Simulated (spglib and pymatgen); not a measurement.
Input:

```cif
data_AsBi3Ni18S16
_chemical_formula_sum 'Ni18 Bi3 As1 S16'
_space_group_name_H-M_alt 'P 1'
_space_group_IT_number 1
_cell_length_a 9.05733
_cell_length_b 9.05733
_cell_length_c 9.05733
_cell_angle_alpha 110.920
_cell_angle_beta 110.920
_cell_angle_gamma 106.612
loop_
_space_group_symop_operation_xyz
  'x, y, z'
loop_
_atom_site_label
_atom_site_type_symbol
_atom_site_fract_x
_atom_site_fract_y
_atom_site_fract_z
_atom_site_occupancy
Ni1 Ni 0.23570 0.23570 0.71380 1
Ni2 Ni 0.76430 0.76430 0.28620 1
Ni3 Ni 0.23570 0.52190 0.00000 1
Ni4 Ni 0.76430 0.47810 0.00000 1
Ni5 Ni 0.52190 0.52190 0.28620 1
Ni6 Ni 0.47810 0.47810 0.71380 1
Ni7 Ni 0.52190 0.23570 0.00000 1
Ni8 Ni 0.47810 0.76430 0.00000 1
Ni9 Ni 0.00000 0.50000 0.50000 1
Ni10 Ni 0.50000 0.00000 0.50000 1
Ni11 Ni 0.29770 0.95470 0.00000 1
Ni12 Ni 0.70230 0.04530 0.00000 1
Ni13 Ni 0.95470 0.95470 0.65700 1
Ni14 Ni 0.04530 0.04530 0.34300 1
Ni15 Ni 0.95470 0.29770 0.00000 1
Ni16 Ni 0.04530 0.70230 0.00000 1
Ni17 Ni 0.29770 0.29770 0.34300 1
Ni18 Ni 0.70230 0.70230 0.65700 1
Bi1 Bi 0.75000 0.25000 0.50000 1
Bi2 Bi 0.25000 0.75000 0.50000 1
Bi3 Bi 0.00000 0.00000 0.00000 1
As1 As 0.50000 0.50000 0.00000 1
S1 S 0.75950 0.53220 0.77270 1
S2 S 0.24050 0.46780 0.22730 1
S3 S 0.53220 0.75950 0.77270 1
S4 S 0.46780 0.24050 0.22730 1
S5 S 0.75950 0.98680 0.22730 1
S6 S 0.24050 0.01320 0.77270 1
S7 S 0.98680 0.75950 0.22730 1
S8 S 0.01320 0.24050 0.77270 1
S9 S 0.16350 0.34770 0.51120 1
S10 S 0.83650 0.65230 0.48880 1
S11 S 0.34770 0.83650 0.18420 1
S12 S 0.65230 0.16350 0.81580 1
S13 S 0.83650 0.34770 0.18420 1
S14 S 0.16350 0.65230 0.81580 1
S15 S 0.65230 0.83650 0.48880 1
S16 S 0.34770 0.16350 0.51120 1
```

**Question.** Reduce this cell to its standard setting and name the space group.

**Answer.** Tetragonal, point group 4/mmm, Pearson symbol tI76; the primitive cell holds 38 atoms. Sites, in one of the equivalent choices of origin:

Space group I4/mmm (No. 139); a = b = 10.2707 Å, c = 10.8243 Å, α = β = γ = 90.00°

```json
[
 {"atom": "Ni", "site": "16m", "symmetry": "..m", "x": "0.1431", "y": "0.1431", "z": "0.3788"},
 {"atom": "Ni", "site": "4c", "symmetry": "mmm.", "x": "0.0000", "y": "0.5000", "z": "0.0000"},
 {"atom": "Ni", "site": "16m", "symmetry": "..m", "x": "0.1715", "y": "0.1715", "z": "0.1262"},
 {"atom": "Bi", "site": "4d", "symmetry": "-4m2", "x": "0.0000", "y": "0.5000", "z": "0.2500"},
 {"atom": "Bi", "site": "2a", "symmetry": "4/mmm", "x": "0.0000", "y": "0.0000", "z": "0.0000"},
 {"atom": "As", "site": "2b", "symmetry": "4/mmm", "x": "0.0000", "y": "0.0000", "z": "0.5000"},
 {"atom": "S", "site": "16n", "symmetry": ".m.", "x": "0.0000", "y": "0.2273", "z": "0.2405"},
 {"atom": "S", "site": "16l", "symmetry": "m..", "x": "0.1635", "y": "0.3477", "z": "0.0000"}
]
```

Coordinates from mp-556357 of the Materials Project (computed, not measured). Analysis: spglib and pymatgen, 0.01 Å.
